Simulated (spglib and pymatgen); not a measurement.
```yaml
crystal:
  lattice:
    - [2.03292, -5.09140, 0.00000]
    - [2.03292, 5.09140, 0.00000]
    - [0.00000, 0.00000, 3.85786]
  atoms:
    - { symbol: Sc, position: [0.13756, 0.86244, 0.75000] }
    - { symbol: Sc, position: [0.86244, 0.13756, 0.25000] }
    - { symbol: Ga, position: [0.41920, 0.58080, 0.75000] }
    - { symbol: Ga, position: [0.58080, 0.41920, 0.25000] }
```

Question: Write the same structure as an XYZ file.

Answer: 
```xyz
4
Lattice="2.0329 -5.0914 0.0000 2.0329 5.0914 0.0000 0.0000 0.0000 3.8579" Properties=species:S:1:pos:R:3 pbc="T T T"
Sc     2.0329     3.6907     2.8934
Sc     2.0329    -3.6907     0.9645
Ga     2.0329     0.8228     2.8934
Ga     2.0329    -0.8228     0.9645
```

The structure is the DFT-relaxed one (GGA, GGA+U or r2SCAN) of Materials Project entry mp-11411. Worked out with spglib and pymatgen to 0.01 Å.
